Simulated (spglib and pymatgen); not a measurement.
CaZnAsHO₅: one structure

This cell was written in a non-standard basis with a shifted origin.

```cif
data_H4As4Ca4O20Zn4
_chemical_formula_sum 'As4 Ca4 H4 O20 Zn4'
_space_group_name_H-M_alt 'P 1'
_space_group_IT_number 1
_cell_length_a 9.04653
_cell_length_b 13.15806
_cell_length_c 5.93377
_cell_angle_alpha 116.805
_cell_angle_beta 90.000
_cell_angle_gamma 46.565
loop_
_space_group_symop_operation_xyz
  'x, y, z'
loop_
_atom_site_label
_atom_site_type_symbol
_atom_site_fract_x
_atom_site_fract_y
_atom_site_fract_z
_atom_site_occupancy
As1 As 0.46072 0.21218 0.40320 1
As2 As 0.21092 0.96198 0.62000 1
As3 As 0.81252 0.71218 0.87020 1
As4 As 0.56272 0.46198 0.15300 1
Ca1 Ca 0.45892 0.71708 0.91570 1
Ca2 Ca 0.56452 0.95708 0.65570 1
Ca3 Ca 0.80452 0.21708 0.36750 1
Ca4 Ca 0.21892 0.45708 0.10750 1
H1 H 0.28842 0.57948 0.77500 1
H2 H 0.73502 0.09468 0.79020 1
H3 H 0.25022 0.07948 0.23300 1
H4 H 0.77322 0.59468 0.24820 1
O1 O 0.08312 0.19378 0.36060 1
O2 O 0.22692 0.69378 0.87600 1
O3 O 0.65722 0.48168 0.40010 1
O4 O 0.40622 0.38178 0.64750 1
O5 O 0.14732 0.93418 0.84080 1
O6 O 0.94032 0.48038 0.14720 1
O7 O 0.68192 0.43418 0.87660 1
O8 O 0.15272 0.13908 0.82470 1
O9 O 0.87612 0.73998 0.14660 1
O10 O 0.87072 0.53508 0.72070 1
O11 O 0.94642 0.69248 0.62310 1
O12 O 0.52782 0.88178 0.96510 1
O13 O 0.49562 0.79238 0.37570 1
O14 O 0.61722 0.29238 0.05810 1
O15 O 0.79652 0.98038 0.66260 1
O16 O 0.75672 0.03508 0.19850 1
O17 O 0.07702 0.98168 0.41230 1
O18 O 0.36622 0.19248 0.61090 1
O19 O 0.26672 0.63908 0.30250 1
O20 O 0.34152 0.23998 0.18240 1
Zn1 Zn 0.00432 0.35068 0.28280 1
Zn2 Zn 0.99192 0.85068 0.26760 1
Zn3 Zn 0.01912 0.32348 0.75560 1
Zn4 Zn 0.03152 0.82348 0.74040 1
```

### Question
Reduce this cell to its standard setting and name the space group.

### Answer
Orthorhombic, point group 222, Pearson symbol oP36; the primitive cell holds 36 atoms. Sites, in one of the equivalent choices of origin:

Space group P2₁2₁2₁ (No. 19); a = 5.934 Å, b = 7.489 Å, c = 9.047 Å, α = β = γ = 90.00°

```
atom  site  symmetry       x       y       z
----  ----  --------  ------  ------  ------
Ca      4a         1  0.5241  0.1300  0.1728
Zn      4a         1  0.2424  0.2364  0.4938
H       4a         1  0.4790  0.4924  0.0191
As      4a         1  0.0165  0.8749  0.3241
O       4a         1  0.0077  0.3933  0.5719
O       4a         1  0.2561  0.1054  0.7099
O       4a         1  0.0111  0.5520  0.0570
O       4a         1  0.9088  0.2053  0.0608
O       4a         1  0.2321  0.3471  0.2673
```

The structure is the DFT-relaxed one (GGA, GGA+U or r2SCAN) of Materials Project entry mp-24018. (spglib and pymatgen; tolerance 0.01 Å.)
